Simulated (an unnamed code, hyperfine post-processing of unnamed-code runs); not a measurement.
# A contact shift by hand: 7Li in Li2CoSnS4

A spin-polarised calculation (DFT, PBE+U, plane-wave PAW, default files (PAW set soft_2), collinear spin, scalar-relativistic; the unnamed code) with all Co moments parallel (S = 1.5 each) puts a spin density ρ↑ − ρ↓ of 0.01895 e/Å³, counted along the moments, at one Li nucleus (4 Co through links of 110 to 116° (4)). Take g = 2, spin-only moments and Θ = 0 K (a pure Curie law); γ/2π of 7Li is 16.5483 MHz/T.

**Task.** Find the contact field, the hyperfine constant and the contact shift at 298 K and 290 K, supposing that the crystal is a paramagnet with these local moments at both.

1. A spin density ρ_s carries a moment density μB ρ_s, and the contact field is B_c = (2μ₀/3) μB ρ_s. For 1 e/Å³ that is 7.769 T, so B_c = 0.1472 T.

2. With H = A S·I summed over the ions, A = γB_c/(2πS) = 16.5483 × 0.1472 / 1.5 = 1.62 MHz.

3. In a field B0 the paramagnet reaches only a fraction of saturation, M/M_sat = g μB (S + 1) B0 / [3 k_B (T − Θ)]. At 298 K this is 3.7568e-03 per tesla, or 4.40 % at 11.7 T.

4. The shift is that fraction of B_c over B0, so B0 drops out: δ = 0.1472 × 3.7568e-03 × 10⁶ = 553 ppm at 298 K.

5. At 290 K it scales by (298 − Θ)/(290 − Θ) = 1.028, to 568 ppm.

6. The sign says that the spin at the nucleus is parallel to the Co moments, as where half-filled orbitals delocalise onto the site. Over this level and the 2 others of the session's ladder with the same moment and an open gap (any hybrids aside), the field runs from 0.147 to 0.202 T. Orbital and pseudocontact parts are not included.

Wall times in the study that this comes from, which may hold more runs than are used here (unnamed code, Li2CoSnS4, 16 atoms, cutoff 420 eV), all on 4 threads of Arm Neoverse V1, shared host:

| run | level | k-mesh | runs | wall time |
| --- | --- | --- | --- | --- |
| relaxation of atoms and fields at the nuclei | PBE+U, spin-polarised | 4×3×3 | 1 | 87 s |
| SCF and fields at the nuclei | PBE+U, spin-polarised | 5×4×3 | 3 | 68 s to 1.8 min each |
| SCF and fields at the nuclei | PBE, spin-polarised | 5×4×3 | 1 | 56 s |
| SCF and fields at the nuclei (altered settings) | PBE+U, spin-polarised | 5×4×3 | 1 | 2.1 min |
| SCF and fields at the nuclei (altered settings) | PBE+U, spin-polarised | 8×6×4 | 1 | 4.6 min |

[Hosts, paths, dates, database ids (printed as entryN), source tags and the programs' standing remarks are cut or masked in the printed files.]
